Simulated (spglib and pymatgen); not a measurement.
Space group C2/m (No. 12); a = 19.0656 Å, b = 3.6659 Å, c = 9.1874 Å, α = γ = 90.00°, β = 104.12°

```
atom  site  symmetry       x       y       z
----  ----  --------  ------  ------  ------
Rb      2b       2/m  0.0000  0.5000  0.0000
Ti      2c       2/m  0.5000  0.5000  0.5000
Ti      4i         m  0.3464  0.0000  0.5056
Ti      4i         m  0.2910  0.0000  0.1498
Se      4i         m  0.4268  0.0000  0.3281
Se      4i         m  0.0878  0.0000  0.3225
Se      4i         m  0.3373  0.5000  0.0030
Se      4i         m  0.2399  0.0000  0.6589
```

**Question.** How many optical modes are there at Γ, of which symmetry, and which show in IR and Raman spectra?

**Answer.** Point group 2/m, 14 atoms in the primitive cell, 42 modes. Γ = 12Ag + 6Bg + 8Au + 16Bu. Acoustic: Au + 2Bu. IR active: 7Au + 14Bu. Raman active: 12Ag + 6Bg. Silent: none. (Labels as in phonopy's character tables, standard setting.)

Structure: Materials Project mp-975271, relaxed with DFT. Analysis: spglib and pymatgen, 0.01 Å.
